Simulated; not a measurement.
# Al with a Al vacancy: spectral function in the small cell's zone

How much of the parent's band structure survives the defect in Al with a Al vacancy?

Method: DFT, PBE, plane-wave PAW, default files, scalar-relativistic.

**1. The host crystal**

Symmetry: Fm-3m, No. 225, cubic system. Conventional cell: a = 4.050 Å, b = 4.050 Å, c = 4.050 Å, α = 90.00°, β = 90.00°, γ = 90.00°. Nearest to Al lie 12 Al at 2.86 Å.

**2. The host crystal**

The perfect host is the reference for the supercell.

Contents of input.yaml:

```yaml
crystal:
  lattice:
    - [0.0, 2.024805, 2.024805]
    - [2.024805, 0.0, 2.024805]
    - [2.024805, 2.024805, 0.0]
  atoms:
    - { symbol: Al, position: [0.0, 0.0, 0.0] }
kpoints:
  mp_grid: { grid: [10, 10, 10] }
scf:
  occupations: { method: fermi_dirac, width: 0.05 }
  n_extra_bands: 4
hamiltonian:
  xc: pbe
  pseudopotentials: { kind: paw }
output:
  forces: true
  stress: true
```

On the command line:

```console
dft run input.yaml --threads 2 --pin off --max-ram 6144MiB --backend cpu --events-out ev --progress --plain --runs-dir out
```

Numbers of over 12 decimals in the logs are rounded to 6 here.

Log:

```text
scf.n_extra_bands = 4 over 2 filled bands (N_el = 3.0): the run solves 6 bands
Engine: dft, aarch64-unknown-linux-gnu
Pseudopotentials: kind: paw
Pseudopotential: Al, paw, valence charge 3, recommended cutoff 420 eV (normal), Al.paw
Functional definition: PBE
  parameter kappa = 0.804
  parameter beta = 0.066725
  exchange = pbe_x(kappa = kappa, mu = beta*pi^2/3)
  correlation = pbe_c(beta = beta)
Crystal: 1 atoms, lattice volume = 16.603 Å³
Basis set: ecut = 420 eV, 331 PW (Γ), exchange–correlation on 40×40×40 points (8 copies of the dense FFT grid, shifted against one another)
Bands: 6, of which v1, the nominal top of the filled ones, is band 2 counted from 1 (1 counted from 0)
Symmetry: 48 space group operations
Space group: Fm-3m (ITA 225), of the structure as read, at distance tolerance 2.6e-5 Å
k-points: 47 of 1000
Non-local potential: Al, projectors of the file, l = 0: 2, l = 1: 2, l = 2: 1
PAW form: soft (Blöchl's): semilocal exchange-correlation on the pseudo side does not see the compensation charge
PAW one-centre angular grid: Al, 110 points (default); XC on 64 Gauss nodes
Initial density: superposition of atomic densities (neutral atoms: chi_scale 0, normalization atom), corrected by the library's trained network
Initial wavefunctions: pseudopotential atomic-orbital guess
Functional: x = pbe(κ = 0.804, μ = 0.219515), c = pbe(β = 0.066725)
SCF iter   1: F=—  HF=-537.485706 eV  |F-HF|=—  |Δ(HF+E_count)|=         —  Δρ=7.25e-4  dr2=6.49e-5  ethr=1.77e-3  ⟨swp⟩=4.8  Hψ=2435  notcnv=0
preconditioner: auto → none  [metal: Δε(μ)=0.060 eV  Ē_g=13.113 eV  σ=0.050 eV  W_gap=0.27  n_scr=0 (ndim 8)  ℏωp=15.8 eV  f_vac=0.000  D(μ)=0.98/eV (n_scr^D=14)]
SCF iter   2: F=—  HF=-537.485745 eV  |F-HF|=—  |Δ(HF+E_count)|=   3.90e-5  Δρ=3.76e-4  dr2=1.78e-5  ethr=2.16e-6  ⟨swp⟩=1.7  Hψ=694  notcnv=0
SCF iter   3: F=—  HF=-537.485754 eV  |F-HF|=—  |Δ(HF+E_count)|=   8.46e-6  Δρ=2.51e-5  dr2=1.16e-7  ethr=5.94e-7  ⟨swp⟩=1.0  Hψ=263  notcnv=0
iter 4 did not close the SCF: its close was put off for the readings that it lacked (scf_convergence_deferred on its scf_iter line)
SCF iter   4: F=-537.485754 eV  HF=-537.485754 eV  |F-HF|=2.24e-9  |Δ(HF+E_count)|=   2.49e-8  Δρ=7.91e-6  dr2=1.06e-8  ethr=3.86e-9  ⟨swp⟩=1.1  Hψ=274  notcnv=0
iter 5 did not close the SCF: its close was put off for the readings that it lacked (scf_convergence_deferred on its scf_iter line)
SCF iter   5: F=-537.485754 eV  HF=-537.485754 eV  |F-HF|=7.39e-12  |Δ(HF+E_count)|=   1.93e-9  Δρ=5.53e-7  dr2=3.34e-11  ethr=3.53e-10  ⟨swp⟩=1.0  Hψ=263  notcnv=0
SCF iter   6: F=-537.485754 eV  HF=-537.485754 eV  |F-HF|=7.96e-13  |Δ(HF+E_count)|=  1.16e-11  Δρ=1.33e-7  dr2=3.24e-12  ethr=1.11e-12  ⟨swp⟩=1.0  Hψ=687  notcnv=0
SCF 1 converged in 6 iterations: F = -537.485754 eV  dr2 = 3.24e-12
  greatest PAW one-centre occupation: 0.446 electrons in one spin orbital (limit 2), on the Al atom at site 0 (counted from 0), in its partial waves of l = 0
SCF converged after 6 iterations
Free energy (F): -537.485754 eV
Harris-Foulkes:  -537.485754 eV  (|F-HF|=7.96e-13)
Internal energy: -537.478425 eV  (E = F + TS)
E sigma→0 (E₀):  -537.482090 eV
Entropy (-TS):   -0.007329 eV (-7.329 meV/atom)
Fermi energy:    8.009661 eV
--- Per-component energies (eV) ---
  E_band       = 10.447135
  E_kinetic    = 22.686279
  E_local      = 9.816219  (includes V_loc(G=0)·N_el)
  E_nonlocal   = 10.289114
  E_hartree    = 0.099949
  E_xc         = -39.687416
  E_vxc        = -28.899453  (∫ρ·V_xc dr)
  E_paw        = -467.319516  (= ΣΔE_a)
  E_vpaw       = -3.644920  (= ΣTr[D̂ρ^β])
  E_aug_tail   = -0.000002  (compensation charges beyond the density's cutoff)
  E_ewald      = -73.363052
  E_smearing   = -0.007329  (= −TS)
  E_closure    = 0.000000  (closes the sum)
  Σ components = -537.485754   (vs F -537.485754, Δ=0.00e0)
--- Forces (eV/Å), atoms counted from 1 ---
  atom   1  Al    -0.00000000    -0.00000000     0.00000000
  max |Σ_I F_I| component: 3.98e-33 eV/Å
--- Stress (GPa, compression-positive) ---
       -0.535871       0.000000       0.000000
        0.000000      -0.535871       0.000000
        0.000000      -0.000000      -0.535871
  P = ⅓ Tr σ = -0.5359 GPa (-5.359 kbar)
```

Elapsed: 0.28 s, on 2 threads of Arm Neoverse V1, shared host; peak memory 0.25 GiB.

In the SCF lines HF is the Harris–Foulkes energy and dr2 the Hartree energy of the density residual, in eV; the loop may stop once dr2 is under the threshold and the program's other checks hold. Hψ counts applications of the Hamiltonian.

This step gave:

| Property | Result |
| --- | --- |
| free energy | -537.4858 eV |
| energy at zero smearing | -537.4821 eV |
| smearing term TS | 0.007329 eV |
| Fermi energy | 8.010 eV |
| symmetry operations | 48 |
| pressure | -0.5359 GPa |

The run ends at a pressure of -0.54 GPa.

**3. Relaxation**

System of this step: Al. The cell holds 31 atoms: 31 Al. Its edges and angles: a = 8.099 Å, b = 8.099 Å, c = 8.099 Å, α = 90.0°, β = 90.0°, γ = 90.0°. It derives from Al. How the cell was made: vacancy; removed: Al. Nearest the centre at fractional (0.750, 0.000, 0.750): Al11 at 2.86 Å, Al12 at 2.86 Å, Al23 at 2.86 Å, Al1 at 2.86 Å, Al30 at 2.86 Å, Al21 at 2.86 Å, Al18 at 2.86 Å, Al2 at 2.86 Å.

Atoms near a foreign or missing neighbour move off the ideal sites, so they are relaxed first.

Contents of input.yaml:

```yaml
crystal:
  lattice:
    - [8.09922, 0.0, 0.0]
    - [0.0, 8.09922, 0.0]
    - [0.0, 0.0, 8.09922]
  atoms:
    - { symbol: Al, position: [0.5, 0.0, 0.0] }
    - { symbol: Al, position: [0.75, 0.25, 0.0] }
    - { symbol: Al, position: [0.75, 0.0, 0.25] }
    - { symbol: Al, position: [0.0, 0.0, 0.0] }
    - { symbol: Al, position: [0.25, 0.25, 0.0] }
    - { symbol: Al, position: [0.5, 0.5, 0.0] }
    - { symbol: Al, position: [0.75, 0.75, 0.0] }
    - { symbol: Al, position: [0.25, 0.0, 0.25] }
    - { symbol: Al, position: [0.5, 0.25, 0.25] }
    - { symbol: Al, position: [0.75, 0.5, 0.25] }
    - { symbol: Al, position: [0.5, 0.0, 0.5] }
    - { symbol: Al, position: [0.75, 0.25, 0.5] }
    - { symbol: Al, position: [0.0, 0.5, 0.0] }
    - { symbol: Al, position: [0.25, 0.75, 0.0] }
    - { symbol: Al, position: [0.0, 0.25, 0.25] }
    - { symbol: Al, position: [0.25, 0.5, 0.25] }
    - { symbol: Al, position: [0.5, 0.75, 0.25] }
    - { symbol: Al, position: [0.0, 0.0, 0.5] }
    - { symbol: Al, position: [0.25, 0.25, 0.5] }
    - { symbol: Al, position: [0.5, 0.5, 0.5] }
    - { symbol: Al, position: [0.75, 0.75, 0.5] }
    - { symbol: Al, position: [0.25, 0.0, 0.75] }
    - { symbol: Al, position: [0.5, 0.25, 0.75] }
    - { symbol: Al, position: [0.75, 0.5, 0.75] }
    - { symbol: Al, position: [0.0, 0.75, 0.25] }
    - { symbol: Al, position: [0.0, 0.5, 0.5] }
    - { symbol: Al, position: [0.25, 0.75, 0.5] }
    - { symbol: Al, position: [0.0, 0.25, 0.75] }
    - { symbol: Al, position: [0.25, 0.5, 0.75] }
    - { symbol: Al, position: [0.5, 0.75, 0.75] }
    - { symbol: Al, position: [0.0, 0.75, 0.75] }
kpoints:
  mp_grid: { grid: [4, 4, 4] }
scf:
  occupations: { method: fermi_dirac, width: 0.05 }
  n_extra_bands: 31
hamiltonian:
  xc: pbe
  pseudopotentials: { kind: paw }
output:
  forces: true
relax:
  f_tol: 0.04
  max_steps: 40
```

Log:

```text
[...]
Crystal: 31 atoms, lattice volume = 531.287 Å³
Basis set: ecut = 420 eV, 10395 PW (Γ), exchange–correlation on 120×120×120 points (8 copies of the dense FFT grid, shifted against one another)
Bands: 78, of which v1, the nominal top of the filled ones, is band 47 counted from 1 (46 counted from 0)
Symmetry: 48 space group operations
[...]
k-points: 10 of 64
[...]
SCF iter   1: F=—  HF=-16662.167785 eV  |F-HF|=—  |Δ(HF+E_count)|=         —  Δρ=8.61e-4  dr2=1.84e-2  ethr=1.77e-3  ⟨swp⟩=5.9  Hψ=3688  notcnv=0  defer=39
[...]
SCF iter   6: F=-16662.166862 eV  HF=-16662.166862 eV  |F-HF|=6.28e-9  |Δ(HF+E_count)|=   6.54e-7  Δρ=2.27e-6  dr2=3.82e-8  ethr=1.73e-9  ⟨swp⟩=1.3  Hψ=1932  notcnv=0
SCF 1 converged in 6 iterations: F = -16662.166862 eV  dr2 = 3.82e-8
[...]
relax step   1: F+E_penalty+E_count = -16662.16686175 eV  Δ(F+E_penalty+E_count) = +0.000e0 eV  max|allowed force component| = 1.822e-1 eV/Å  Δτ_max = 0.0000 Å  (6 SCF iters, dr2 threshold 4.00e-5 eV, accepted)
[...]
iter 1 solved again at ethr=2.81e-4 eV; its pass at ethr=3.10e-3 eV (dr2=2.62e-1 eV) is discarded
[...]
SCF iter   6: F=-16662.236257 eV  HF=-16662.236257 eV  |F-HF|=4.78e-8  |Δ(HF+E_count)|=   7.23e-7  Δρ=4.09e-6  dr2=2.10e-7  ethr=2.23e-9  ⟨swp⟩=4.0  Hψ=2079  notcnv=0
SCF 2 converged in 6 iterations: F = -16662.236257 eV  dr2 = 2.10e-7
[...]
relax step   2: F+E_penalty+E_count = -16662.23625708 eV  Δ(F+E_penalty+E_count) = -6.940e-2 eV  max|allowed force component| = 5.875e-2 eV/Å  Δτ_max = 0.0664 Å  (6 SCF iters, dr2 threshold 2.07e-6 eV, accepted)
SCF iter   1: F=—  HF=-16662.248265 eV  |F-HF|=—  |Δ(HF+E_count)|=         —  Δρ=6.42e-4  dr2=1.88e-2  ethr=1.87e-4  ⟨swp⟩=3.1  Hψ=1601  notcnv=0  defer=134
[...]
SCF iter   6: F=-16662.245219 eV  HF=-16662.245219 eV  |F-HF|=5.72e-9  |Δ(HF+E_count)|=   3.63e-8  Δρ=1.11e-6  dr2=1.45e-8  ethr=1.08e-10  ⟨swp⟩=4.0  Hψ=2217  notcnv=0
SCF 3 converged in 6 iterations: F = -16662.245219 eV  dr2 = 1.45e-8
relax step   3: F+E_penalty+E_count = -16662.24521949 eV  Δ(F+E_penalty+E_count) = -8.962e-3 eV  max|allowed force component| = 1.417e-3 eV/Å  Δτ_max = 0.0158 Å  (6 SCF iters, accepted)
SCF converged after 6 iterations
Free energy (F): -16662.245219 eV
[...]
Internal energy: -16662.187278 eV  (E = F + TS)
E sigma→0 (E₀):  -16662.216249 eV
Entropy (-TS):   -0.057941 eV (-1.869 meV/atom)
Fermi energy:    7.514798 eV
[...]
--- Forces (eV/Å), atoms counted from 1 ---
  atom   1  Al    -0.00141658    -0.00000000     0.00141658
  atom   2  Al    -0.00000000     0.00141658     0.00141658
  atom   3  Al     0.00000000     0.00000000    -0.00000000
  atom   4  Al     0.00141658     0.00000000     0.00141658
  atom   5  Al     0.00000000    -0.00092786    -0.00092786
  atom   6  Al     0.00092786     0.00000000    -0.00092786
  atom   7  Al    -0.00000000    -0.00141658     0.00141658
  atom   8  Al    -0.00000000     0.00000000     0.00000000
  atom   9  Al     0.00092786    -0.00092786     0.00000000
  atom  10  Al     0.00000000     0.00000000     0.00000000
  atom  11  Al    -0.00141658    -0.00000000    -0.00141658
  atom  12  Al    -0.00000000     0.00141658    -0.00141658
  atom  13  Al    -0.00092786    -0.00000000    -0.00092786
  atom  14  Al    -0.00000000     0.00092786    -0.00092786
  atom  15  Al    -0.00092786    -0.00092786     0.00000000
  atom  16  Al    -0.00000000     0.00000000     0.00000000
  atom  17  Al     0.00092786     0.00092786     0.00000000
  atom  18  Al     0.00141658     0.00000000    -0.00141658
  atom  19  Al     0.00000000    -0.00092786     0.00092786
  atom  20  Al     0.00092786     0.00000000     0.00092786
  atom  21  Al    -0.00000000    -0.00141658    -0.00141658
  atom  22  Al     0.00000000     0.00000000     0.00000000
  atom  23  Al    -0.00141658     0.00141658    -0.00000000
  atom  24  Al    -0.00000000     0.00000000    -0.00000000
  atom  25  Al    -0.00092786     0.00092786     0.00000000
  atom  26  Al    -0.00092786    -0.00000000     0.00092786
  atom  27  Al    -0.00000000     0.00092786     0.00092786
  atom  28  Al     0.00141658     0.00141658     0.00000000
  atom  29  Al     0.00000000     0.00000000     0.00000000
  atom  30  Al    -0.00141658    -0.00141658     0.00000000
  atom  31  Al     0.00141658    -0.00141658     0.00000000
  max |Σ_I F_I| component: 3.90e-18 eV/Å
--- Relaxed structure (3 steps of the walk, 3 accepted, 0 SCFs on fresh bases) ---
  F+E_penalty+E_count = -16662.24521949 eV   max|allowed force component| = 1.417e-3 eV/Å
  atoms:
    - { symbol: Al, position: [0.504416, 1.3818323691837802e-19, -0.00441643] }
    - { symbol: Al, position: [0.750000, 0.245584, -0.00441643] }
    - { symbol: Al, position: [0.750000, 1.3818323691837843e-19, 0.25] }
    - { symbol: Al, position: [-0.00441643, 1.3818323691837848e-19, -0.00441643] }
    - { symbol: Al, position: [0.25, 0.249448, -0.000551703] }
    - { symbol: Al, position: [0.500552, 0.5, -0.000551703] }
    - { symbol: Al, position: [0.750000, 0.754416, -0.00441643] }
    - { symbol: Al, position: [0.25, 1.3818323691837756e-19, 0.25] }
    - { symbol: Al, position: [0.500552, 0.249448, 0.25] }
    - { symbol: Al, position: [0.750000, 0.5, 0.25] }
    - { symbol: Al, position: [0.504416, 1.3818323691837833e-19, 0.504416] }
    - { symbol: Al, position: [0.750000, 0.245584, 0.504416] }
    - { symbol: Al, position: [-0.000551703, 0.5, -0.000551703] }
    - { symbol: Al, position: [0.25, 0.750552, -0.000551703] }
    - { symbol: Al, position: [-0.000551703, 0.249448, 0.25] }
    - { symbol: Al, position: [0.25, 0.5, 0.25] }
    - { symbol: Al, position: [0.500552, 0.750552, 0.25] }
    - { symbol: Al, position: [-0.00441643, 1.3818323691837824e-19, 0.504416] }
    - { symbol: Al, position: [0.25, 0.249448, 0.500552] }
    - { symbol: Al, position: [0.500552, 0.5, 0.500552] }
    - { symbol: Al, position: [0.750000, 0.754416, 0.504416] }
    - { symbol: Al, position: [0.25, 1.3818323691837836e-19, 0.750000] }
    - { symbol: Al, position: [0.504416, 0.245584, 0.750000] }
    - { symbol: Al, position: [0.750000, 0.5, 0.750000] }
    - { symbol: Al, position: [-0.000551703, 0.750552, 0.25] }
    - { symbol: Al, position: [-0.000551703, 0.5, 0.500552] }
    - { symbol: Al, position: [0.25, 0.750552, 0.500552] }
    - { symbol: Al, position: [-0.00441643, 0.245584, 0.750000] }
    - { symbol: Al, position: [0.25, 0.5, 0.750000] }
    - { symbol: Al, position: [0.504416, 0.754416, 0.750000] }
    - { symbol: Al, position: [-0.00441643, 0.754416, 0.750000] }
```

Elapsed: 37 s, on 2 threads; peak memory 1.1 GiB.

This run has no spin polarisation although its electron count is odd.

The steps of the relaxation:

| step | energy less that of the first step (eV) | largest force component (eV/Å) |
| --- | --- | --- |
| 1 | 0.0000 | 0.1822 |
| 2 | -0.0694 | 0.0588 |
| 3 | -0.0784 | 0.0014 |

The run keeps the 48 symmetry operations that it works with, so distortions that break them were not tested.

The atoms that moved most (Å):

| atom | dx | dy | dz | length |
| --- | --- | --- | --- | --- |
| Al28 | -0.036 | -0.036 | 0.000 | 0.051 |
| Al2 | 0.000 | -0.036 | -0.036 | 0.051 |
| Al4 | -0.036 | 0.000 | -0.036 | 0.051 |
| Al12 | 0.000 | -0.036 | 0.036 | 0.051 |
| Al23 | 0.036 | -0.036 | 0.000 | 0.051 |
| Al31 | -0.036 | 0.036 | 0.000 | 0.051 |
| Al18 | -0.036 | 0.000 | 0.036 | 0.051 |
| Al7 | 0.000 | 0.036 | -0.036 | 0.051 |

Final coordinates:

```cif
data_structure
_symmetry_space_group_name_H-M 'P 1'
_symmetry_Int_Tables_number 1
_cell_length_a 8.0992
_cell_length_b 8.0992
_cell_length_c 8.0992
_cell_angle_alpha 90.000
_cell_angle_beta 90.000
_cell_angle_gamma 90.000
_cell_volume 531.29
loop_
_atom_site_label
_atom_site_type_symbol
_atom_site_fract_x
_atom_site_fract_y
_atom_site_fract_z
_atom_site_occupancy
Al1 Al 0.50442 0.00000 0.99558 1
Al2 Al 0.75000 0.24558 0.99558 1
Al3 Al 0.75000 0.00000 0.25000 1
Al4 Al 0.99558 0.00000 0.99558 1
Al5 Al 0.25000 0.24945 0.99945 1
Al6 Al 0.50055 0.50000 0.99945 1
Al7 Al 0.75000 0.75442 0.99558 1
Al8 Al 0.25000 0.00000 0.25000 1
Al9 Al 0.50055 0.24945 0.25000 1
Al10 Al 0.75000 0.50000 0.25000 1
Al11 Al 0.50442 0.00000 0.50442 1
Al12 Al 0.75000 0.24558 0.50442 1
Al13 Al 0.99945 0.50000 0.99945 1
Al14 Al 0.25000 0.75055 0.99945 1
Al15 Al 0.99945 0.24945 0.25000 1
Al16 Al 0.25000 0.50000 0.25000 1
Al17 Al 0.50055 0.75055 0.25000 1
Al18 Al 0.99558 0.00000 0.50442 1
Al19 Al 0.25000 0.24945 0.50055 1
Al20 Al 0.50055 0.50000 0.50055 1
Al21 Al 0.75000 0.75442 0.50442 1
Al22 Al 0.25000 0.00000 0.75000 1
Al23 Al 0.50442 0.24558 0.75000 1
Al24 Al 0.75000 0.50000 0.75000 1
Al25 Al 0.99945 0.75055 0.25000 1
Al26 Al 0.99945 0.50000 0.50055 1
Al27 Al 0.25000 0.75055 0.50055 1
Al28 Al 0.99558 0.24558 0.75000 1
Al29 Al 0.25000 0.50000 0.75000 1
Al30 Al 0.50442 0.75442 0.75000 1
Al31 Al 0.99558 0.75442 0.75000 1
```

This step gave:

```yaml
free_energy: -16662.2452 eV
energy_at_zero_smearing: -16662.2162 eV
smearing_term_ts: 0.05794 eV
fermi_energy: 7.515 eV
```

The relaxation ends 2.5 meV an atom lower, with a largest force component of 0.0014 eV/Å.

(Part 1 of 3 ends here.)

[Logs are printed without paths, hosts, clocks, repeated set-up lines and the standing remarks that a program may print on its own settings, such as how far it seeks lower states.]

[Hosts, paths, dates, database ids (printed as entryN), source tags and the programs' standing remarks are cut or masked in the printed files.]

[Maps of the electrostatic potential energy from the program leave out the sawtooth potential of an applied field or a dipole correction, so their vacuum need not be flat; work functions include it.]
